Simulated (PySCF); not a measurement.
Gas-phase reaction: 2 WF4NH + F2 + 2 HF = 2 WF6 + 2 NH2

Energies from PySCF (xtb for GFN2), thermal terms from the rigid-rotor harmonic-oscillator model, ideal gas at 1 bar. † marks an energy on the PBE0/def2-TZVP geometry and frequencies; other levels use their own. Open shells (unrestricted): NH2 (multiplicity 2); the rest are closed-shell singlets. GFN2 has no spin-polarisation term. B3LYP is the form with VWN-RPA correlation. W: scalar-relativistic def2 core potential, no spin-orbit coupling. WF4NH: computed as isolated molecules; such fragments, hydroxides, amides, oligomers or adducts are transient or little studied in the gas.

GFN2-xTB gives ΔH°(298 K) = -751 kJ.

Q: What do BLYP/def2-TZVP†, ωB97X-V/def2-TZVP†, B3LYP/def2-TZVP† give?

A: BLYP/def2-TZVP†: -342 kJ; ωB97X-V/def2-TZVP†: -356 kJ; B3LYP/def2-TZVP†: -349 kJ. For scale, ΔH°(298 K) is -751 kJ at this level, -341 kJ at ωB97M-V/def2-TZVP†, and runs from -751 to -227 kJ over the 17 levels computed († marks an energy on the PBE0/def2-TZVP geometry).
